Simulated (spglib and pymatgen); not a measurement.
Space group P2₁/m (No. 11); a = 6.910 Å, b = 6.966 Å, c = 9.092 Å, α = γ = 90.00°, β = 107.40°

```csv
atom,site,symmetry,x,y,z
K,2e,m,0.2428,0.2500,0.9369
Eu,2e,m,0.2681,0.2500,0.4506
P,2e,m,0.7049,0.2500,0.3103
Se,2e,m,0.8997,0.2500,0.1583
Se,2e,m,0.1195,0.7500,0.4427
Se,4f,1,0.5003,0.0014,0.7346
```

Problem. List the strongest reflections for Mo Kα radiation (λ = 0.71073 Å).

Solution. Simulated powder pattern, Mo Kα, λ = 0.71073 Å (kinematic, ideal powder, no thermal factors, no anomalous dispersion; the 30 strongest lines at most, above 1 %, up to 2θ = 45°):

```csv
2θ (°),I/Imax (%),hkl
4.69,100,(001)
7.50,27,(011)
8.78,14,(-1 1 1)
11.71,25,(020)
12.62,15,(021)
12.71,47,(102)
13.12,62,(-2 0 2)
13.25,48,(120)
13.70,19,(210)
14.00,44,(112)
14.37,30,(-2 1 2)
15.04,52,(022)
15.15,53,(-1 2 2)
16.82,19,(-2 1 3)
17.05,14,(103)
17.07,45,(220)
18.00,32,(-1 0 4)+(-1 2 3)
18.38,14,(023)
19.52,24,(310)
21.78,13,(132)
22.55,9.9,(-1 0 5)
23.55,22,(040)
24.04,11,(312)
24.56,13,(-4 1 2)
24.62,15,(124)
25.19,17,(-3 2 4)+(141)
25.73,11,(330)
26.85,12,(142)
27.05,17,(-2 4 2)
29.80,13,(-1 4 4)+(-5 0 2)
```

Structure: Materials Project mp-10382, relaxed with DFT. (spglib and pymatgen; tolerance 0.01 Å.)
